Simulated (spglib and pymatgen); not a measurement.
# K2Ta3Cl9 structure problem

Space group C2/m (No. 12); a = 10.0756 Å, b = 16.7038 Å, c = 9.5831 Å, α = 90.00°, β = 115.21°, γ = 90.00°

```tsv
atom	site	symmetry	x	y	z
K	8j	1	0.3906	0.1606	0.1746
Ta	4i	m	0.1199	0.0000	0.3733
Ta	8j	1	0.1333	0.0862	0.6402
Cl	4h	2	0.5000	0.2930	0.5000
Cl	8j	1	0.1947	0.3034	0.1764
Cl	4i	m	0.2722	0.0000	0.2149
Cl	8j	1	0.3025	0.1043	0.5163
Cl	4i	m	0.1783	0.5000	0.1657
Cl	8j	1	0.0170	0.1033	0.8179
```

Primitive lattice vectors (Å):
```
 5.0378  -8.3519   0.0000
 5.0378   8.3519   0.0000
-4.0824   0.0000   8.6701
```

Give the reciprocal lattice vectors (with 2π) and the volume of the Brillouin zone.

rows in 1/Å:
```
 0.6236  -0.3762   0.2936
 0.6236   0.3762   0.2936
 0.0000   0.0000   0.7247
```

Zone volume 0.3400 Å⁻³.

Reduce the Γ-centred 4×4×4 Monkhorst–Pack mesh by symmetry and time reversal: how many points are left?

24 of 64.

Coordinates from mp-31360 of the Materials Project (computed, not measured). Worked out with spglib and pymatgen to 0.01 Å.
